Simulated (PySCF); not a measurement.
Gas-phase reaction: SbH3 + 3 HF → SbF3 + 3 H2

Computed with PySCF and rigid-rotor harmonic-oscillator thermochemistry at 1 bar. † marks an energy on the PBE0/def2-TZVP geometry and frequencies; other levels use their own. MP2 freezes the core. All species are closed-shell singlets. B3LYP is the form with VWN-RPA correlation. Sb: scalar-relativistic def2 core potential, no spin-orbit coupling. MP2 isn't extrapolated to the basis-set limit; its ΔH°(298 K) is -112.2 kJ in def2-SVP and -133.4 kJ in def2-TZVPP. The harmonic model lacks anharmonicity and excited electronic states, which grow with temperature; levels with a mode under 35 cm⁻¹ are left out.

```tsv
level	ΔE electronic, kJ	ΔH°(298 K), kJ	ΔS°(298 K), J/K	ΔG°(1400 K), kJ
B3LYP/def2-TZVP†	-154	-179	-59	-120
BLYP/def2-TZVP†	-184	-209	-59	-149
M06-2X/def2-TZVP†	-183	-208	-59	-148
MP2/def2-SVP†	-87	-112	-59	-53
PBE0/def2-QZVP†	-112	-138	-59	-78
PBE0/def2-TZVP	-119	-144	-59	-85
r2SCAN/def2-TZVP†	-169	-195	-59	-135
ωB97M-V/def2-TZVP†	-145	-171	-59	-111
```
ΔH° is lowest at BLYP/def2-TZVP† and highest at MP2/def2-SVP†. No reference value is set beside these.
